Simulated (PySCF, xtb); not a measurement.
FSi, SMILES [Si]F (connectivity only; charge and spin as stated), charge +1, multiplicity 1.

Harmonic wavenumbers (cm⁻¹) from GFN2-xTB (xtb 6.7.1) at its own minimum, in rising order: 1037.

Problem. What does PBE-D3(BJ)/def2-TZVPD run with PySCF give at its own minimum? (The exact figures need the calculation; the answer reports its results.)

Solution. 979. Paired by order, the mean absolute difference is 58 cm⁻¹ and the zero-point energies are 1.5 and 1.4 kcal/mol.
